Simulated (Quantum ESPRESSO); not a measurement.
## A series of runs on FeAl (Pm-3m, 2 atoms in the cell)

```
CELL_PARAMETERS angstrom
      2.87654     0.00000     0.00000
      0.00000     2.87654     0.00000
      0.00000     0.00000     2.87654
ATOMIC_POSITIONS crystal
  Al 0.50000 0.50000 0.50000
  Fe 0.00000 0.00000 0.00000
```

Base run A: revPBE, PseudoDojo standard norm-conserving (PBE) pseudopotentials (Quantum ESPRESSO 7.5), self-consistent single point.

Its settings: ecutwfc = 90 Ry; occupations = smearing; smearing = cold; degauss = 0.0073499 Ry; input_dft = revpbe; potentials = {Al: Al.upf, Fe: Fe.upf}; K_POINTS = automatic 15 15 15 0 0 0; conv_thr = 1e-10 Ry; mixing_beta = 0.5.

The starting cell has typed, rounded lattice constants, without a prior relaxation at this level. Its lattice was rescaled by a random factor within 2.5 % of one. Spin polarisation is off.

ΔF is the free energy per atom less that of run A. 

Run A gave: pressure (GPa) 0.12; TS (meV/atom) -0.3; k-points 120; rough core time (s) 60.

Runs:
- B: degauss, K_POINTS = 0.002205 Ry, automatic 11 11 11 0 0 0
- C: degauss, K_POINTS = 0.0073499 Ry, automatic 11 11 11 0 0 0
- D: degauss, K_POINTS = 0.02205 Ry, automatic 11 11 11 0 0 0
- E: degauss, K_POINTS = 0.002205 Ry, automatic 13 13 13 0 0 0
- F: degauss, K_POINTS = 0.0073499 Ry, automatic 13 13 13 0 0 0
- G: degauss, K_POINTS = 0.02205 Ry, automatic 13 13 13 0 0 0
- H: degauss, K_POINTS = 0.002205 Ry, automatic 15 15 15 0 0 0
- I: degauss, K_POINTS = 0.02205 Ry, automatic 15 15 15 0 0 0
- J: degauss, K_POINTS = 0.002205 Ry, automatic 18 18 18 0 0 0
- K: degauss, K_POINTS = 0.0073499 Ry, automatic 18 18 18 0 0 0
- L: degauss, K_POINTS = 0.02205 Ry, automatic 18 18 18 0 0 0

What does run G change against A?

The free energy goes up by 9.3 meV/atom and the pressure goes from 0.12 to -0.14 GPa.

What does run L change against A?

The free energy rises by 9.5 meV/atom and the pressure goes from 0.12 to -0.16 GPa.

```csv
run,ΔF (meV/atom),pressure (GPa),TS (meV/atom),k-points,rough core time (s)
A,0.00,0.12,-0.3,120,60
B,2.6,0.14,-0.2,56,10
C,3.1,0.14,-0.7,56,10
D,11.3,-0.06,-21.8,56,10
E,2.7,0.20,0.2,84,30
F,2.4,0.18,0.1,84,20
G,9.3,-0.14,-24.5,84,20
H,-0.35,0.11,-0.1,120,30
I,9.4,-0.18,-26.0,120,30
J,0.21,0.13,0.0,220,60
K,0.20,0.12,-0.5,220,60
L,9.5,-0.16,-25.3,220,60
```
